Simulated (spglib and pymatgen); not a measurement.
# Zr(CuP)₂ in P-3m1

Space group P-3m1 (No. 164); a = 3.7971 Å, b = 3.7971 Å, c = 6.1526 Å, α = 90.00°, β = 90.00°, γ = 120.00°

| atom | site | symmetry | x | y | z |
|---|---|---|---|---|---|
| Zr | 1a | -3m. | 0.0000 | 0.0000 | 0.0000 |
| Cu | 2d | 3m. | 0.6667 | 0.3333 | 0.3611 |
| P | 2d | 3m. | 0.3333 | 0.6667 | 0.2522 |

All Zr atoms are moved by 0.15 Å along [010], the rest is kept.

Problem. Which space group has the crystal after this change?

Solution. Monoclinic, point group 2 (order 2, from 12), Pearson symbol mS10. (No energy is implied.) Sites in one of the equivalent settings:

Space group C2 (No. 5); a = 6.5769 Å, b = 3.7971 Å, c = 6.1526 Å, α = 90.00°, β = 90.00°, γ = 90.00°

| atom | site | symmetry | x | y | z |
|---|---|---|---|---|---|
| Zr | 2a | 2 | 0.0000 | 0.0395 | 0.0000 |
| Cu | 4c | 1 | 0.3333 | 0.0000 | 0.3611 |
| P | 4c | 1 | 0.1667 | 0.5000 | 0.2522 |

The structure is the DFT-relaxed one (GGA, GGA+U or r2SCAN) of Materials Project entry mp-8219. Worked out with spglib and pymatgen to 0.01 Å.
